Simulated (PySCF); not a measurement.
Gas-phase reaction: WO2F2 + 2 F ⇌ WOF4 + O

Computed with PySCF and rigid-rotor harmonic-oscillator thermochemistry at 1 bar. † marks an energy on the PBE0/def2-TZVP geometry and frequencies. CCSD(T) freezes the core. Open shells (unrestricted): F (multiplicity 2), O (multiplicity 3); the rest are closed-shell singlets. Spin-orbit splitting is ignored; it lowers the true energy and changes the entropy of F, O. W: scalar-relativistic def2 core potential, no spin-orbit coupling. WO2F2: computed as isolated molecules; such fragments, hydroxides, amides, oligomers or adducts are transient or little studied in the gas. CCSD(T) isn't extrapolated to the basis-set limit. Warning, large T1 diagnostic: WO2F2, WOF4 (CCSD(T)/def2-TZVPP†).

PBE0/def2-QZVP† gives ΔH°(298 K) = -325 kJ.

Question: What do ωB97X-V/def2-TZVP†, CCSD(T)/def2-TZVPP†, r2SCAN/def2-TZVP† give?

Answer: ωB97X-V/def2-TZVP†: -334 kJ; CCSD(T)/def2-TZVPP†: -319 kJ; r2SCAN/def2-TZVP†: -339 kJ. For scale, ΔH°(298 K) is -325 kJ at this level, -335 kJ at ωB97M-V/def2-TZVP†, and runs from -405 to -258 kJ over the 18 levels computed.
